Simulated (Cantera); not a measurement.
Predominance diagram of Li at 1500 K against the partial pressures of O2 and F2 (log10, bar). Cantera with NASA thermochemical tables; ideal gases at 1 bar, condensed phases pure. Candidates: Li(l), LiF(l), Li2O(s). Only these pure phases compete in this equilibrium. Not in the tables: the peroxide.

```
log p(F2) \ log p(O2)
        columns: -15, -14.2, -13.3, -12.5, -11.6, -10.8, -9.9, -9.1, -8.3, -7.4, -6.6, -5.7, -4.9, -4.1, -3.2, -2.4, -1.5, -0.7, 0.2, 1
      0  A A A A A A A A A A A A A A A A A A A A
     -2  A A A A A A A A A A A A A A A A A A A A
     -4  A A A A A A A A A A A A A A A A A A A A
     -6  A A A A A A A A A A A A A A A A A A A A
     -8  A A A A A A A A A A A A A A A A A A A A
    -10  A A A A A A A A A A A A A A A A A A A A
    -12  A A A A A A A A A A A A A A A A A A A A
    -14  A A A A A A A A A A A A A A A A A A A A
    -16  A A A A A A A A A A A A A A A A A A A A
    -18  A A A A A A A A A A A A A A A A A A A A
    -20  A A A A A A A A A A A A A A A A A A B B
    -22  A A A A A A A A A A A A A B B B B B B B
    -24  A A A A A A A A B B B B B B B B B B B B
    -26  A A A A B B B B B B B B B B B B B B B B
    -28  B B B B B B B B B B B B B B B B B B B B
```

A: LiF(l); B: Li2O(s).
